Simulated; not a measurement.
System: C$_{2}$H$_{3}$O$_{2}$, charge 1, multiplicity 1. It need not be the lowest isomer of its formula. SMILES: O=CC=[OH+]
Coordinates optimised at B3LYP-D3(BJ)/def2-TZVP:
```xyz
7

C     -0.0571     0.6811     0.0095
C     -0.0452    -0.8384    -0.0184
O      0.9631     1.3999     0.0827
H     -1.0117     1.2091    -0.0364
O     -1.1052    -1.3812    -0.0906
H      0.9337    -1.3460     0.0293
H      1.8287     0.9312     0.1244
```
Charge +1, spin multiplicity 1.

Give the harmonic wavenumbers at B3LYP-D3(BJ)/def2-TZVP (finite differences of forces, unscaled).

67, 300, 518, 676, 983, 987, 1103, 1213, 1376, 1407, 1623, 1791, 2984, 3145, 3534 cm⁻¹. Zero-point energy 31.0 kcal/mol.

From these and the geometry, give the ideal-gas thermochemistry at 298.15 K and 1 atm (rigid rotor, harmonic oscillator).

Point group Cs, rotational symmetry number 1. Rotational constants 48.6, 4.611, 4.212 GHz. S(trans) 38.15, S(rot) 23.35, S(vib) 6.94, S(elec, spin only) 0.00, S 68.4 cal/(mol K). H(298) - H(0) 3.43 kcal/mol; G - E(el) 14.1 kcal/mol.
